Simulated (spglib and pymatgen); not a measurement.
TiIN in Pmmn

Space group Pmmn, origin choice 1 (No. 59); a = 3.530 Å, b = 3.952 Å, c = 9.306 Å, α = β = γ = 90.00°

```
atom  site  symmetry       x       y       z
----  ----  --------  ------  ------  ------
Ti      2b       mm2  0.5000  0.0000  0.0757
I       2a       mm2  0.0000  0.0000  0.3118
N       2a       mm2  0.0000  0.0000  0.9665
```

All Ti atoms are moved by 0.15 Å along [111], the rest is kept.

Q: What space group results, and how do the sites split?

A: Triclinic, point group 1 (order 1, from 8), Pearson symbol aP6. (No energy is implied.) Sites in one of the equivalent settings:

Space group P1 (No. 1); a = 3.530 Å, b = 3.952 Å, c = 9.306 Å, α = β = γ = 90.00°

```tsv
atom	site	symmetry	x	y	z
Ti	1a	1	0.0140	0.5140	0.9383
Ti	1a	1	0.5140	0.0140	0.0897
I	1a	1	0.5000	0.5000	0.6882
I	1a	1	0.0000	0.0000	0.3118
N	1a	1	0.0000	0.0000	0.9665
N	1a	1	0.5000	0.5000	0.0335
```

Coordinates from mp-27848 of the Materials Project (computed, not measured). Analysis: spglib and pymatgen, 0.01 Å.
